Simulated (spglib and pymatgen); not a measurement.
This cell was written in a non-standard basis with a shifted origin.

```
Hf2Pt3
1.0
   -1.72749    -1.72749    -7.34305
    0.00000     0.00000   -14.68610
    3.45498     0.00000     0.00000
Hf Pt
2 3
Direct
  0.72012   0.39650   0.35276
  0.72012   0.17460   0.35276
  0.72012   0.78555   0.35276
  0.72012   0.97999   0.35276
  0.72012   0.59111   0.35276
```

### Question
Reduce this cell to its standard setting and name the space group.

### Answer
Tetragonal, point group 4/mmm, Pearson symbol tI10; the primitive cell holds 5 atoms. Sites, in one of the equivalent choices of origin:

Space group I4/mmm (No. 139); a = b = 3.455 Å, c = 14.686 Å, α = β = γ = 90.00°

| atom | site | symmetry | x | y | z |
|---|---|---|---|---|---|
| Hf | 4e | 4mm | 0.0000 | 0.0000 | 0.1109 |
| Pt | 2b | 4/mmm | 0.0000 | 0.0000 | 0.5000 |
| Pt | 4e | 4mm | 0.0000 | 0.0000 | 0.3056 |

Coordinates from mp-1070103 of the Materials Project (computed, not measured). Analysis: spglib and pymatgen, 0.01 Å.
